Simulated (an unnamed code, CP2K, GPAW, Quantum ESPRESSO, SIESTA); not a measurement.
One structure in several programs: PdAu3 (P1, 4 atoms in the cell)

Self-consistent single point, at a second geometry (lattice scaled by 0.98). First geometry:

```xyz
4
Lattice="-2.0526 2.0526 4.0027 2.0526 -2.0526 4.0027 2.0526 2.0526 -4.0027" Properties=species:S:1:pos:R:3 pbc="T T T"
Pd     0.0425    -0.0983    -0.0533
Au    -0.0938     2.1173     2.0121
Au     2.1218     0.0410     2.0085
Au    -0.0179    -0.0073     4.0380
```

Shared settings, as the unnamed code writes them: kpoints.mp_grid.grid = 5 5 6; scf.occupations.method = gaussian; scf.occupations.width = 0.0037 Ry. Potentials and cutoffs stand in the table.

```
code                                                                                                                                      model  ΔF from the first geometry (meV/atom)  pressure (GPa)  largest force (eV/Å)       cutoff
----------------  -----------------------------------------------------------------------------------------------------------------------------  -------------------------------------  --------------  --------------------  -----------
GPAW                                                                                      PBEsol, GPAW PAW datasets PBEsol (made by gpaw-setup)                                   28.5           11.03                 1.610       550 eV
unnamed                                                                                                         PBEsol, PAW files made with PBE                                   10.5            7.71                 1.474      30.9 Ry
CP2K                                                                 PBEsol, GPW, DZVP-MOLOPT-SR-GTH basis, GTH-PBE potentials (GTH_POTENTIALS)                                   60.2           16.92                 1.812  grid 500 Ry
SIESTA            GGA PBEsol, numerical atomic orbitals DZP, PseudoDojo PBEsol standard norm-conserving potentials (rewritten from UPF to PSML)                                   -2.7            5.92                 1.761  grid 400 Ry
Quantum ESPRESSO                                                                           PBEsol, GBRV 1.5 ultrasoft (PBESOL) pseudopotentials                                    9.8            7.64                 1.484        40 Ry
```

Size of the force on each atom (eV/Å): Sizes of forces hide their directions.

| code | Pd1 | Au2 | Au3 | Au4 |
|---|---|---|---|---|
| GPAW | 1.399 | 1.610 | 1.207 | 0.324 |
| unnamed code | 1.331 | 1.474 | 1.099 | 0.301 |
| CP2K | 1.553 | 1.812 | 1.366 | 0.377 |
| SIESTA | 1.546 | 1.761 | 1.341 | 0.350 |
| Quantum ESPRESSO | 1.358 | 1.484 | 1.118 | 0.317 |

On the unnamed code's run: spin-orbit coupling is off. Spin polarisation is off.

The spread over the programs that give each value: ΔF from the first geometry within 62.9 meV/atom; pressure within 11.00 GPa; largest force within 0.338 eV/Å.

CP2K and SIESTA use small atom-centred bases, whose incompleteness enters pressures, forces and empty levels differently from a plane-wave cutoff. The unnamed code's pressure is given at a fixed set of plane waves, as the other plane-wave codes print theirs; with its correction for the finite basis it is 7.77 GPa. In the pressure, GPAW (by 3.31), CP2K (by 9.20) and SIESTA (by 1.79) lie more than 1 GPa from the median of the plane-wave programs. In the force vectors, GPAW (by 0.129), CP2K (by 0.330) and SIESTA (by 0.278) lie more than 0.08 eV/Å from the median of the plane-wave programs.

The starting cell comes from a database of computed structures (which also holds hypothetical and non-ambient phases and stackings), without a prior relaxation at this level. Its atoms were displaced at random from the sites of space group no. 139. For this run, on top of that: lattice scaled by 0.98.

Keys are those of the unnamed code.
